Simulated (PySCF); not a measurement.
Gas-phase reaction: 3 SiCl2F2 = SiCl4 + 2 SiF2 + 2 ClF

Computed with PySCF and rigid-rotor harmonic-oscillator thermochemistry at 1 bar. † marks an energy on the PBE0/def2-TZVP geometry and frequencies. All species are closed-shell singlets.

HF/def2-TZVP† gives ΔH°(298 K) = 1426 kJ.

What do PBE/def2-TZVP†, ωB97M-V/def2-TZVP†, r2SCAN/def2-TZVP† give?

PBE/def2-TZVP†: 1261 kJ; ωB97M-V/def2-TZVP†: 1327 kJ; r2SCAN/def2-TZVP†: 1398 kJ. For scale, ΔH°(298 K) is 1426 kJ at this level, 1327 kJ at ωB97M-V/def2-TZVP†, and runs from 1045 to 1426 kJ over the 20 levels computed.
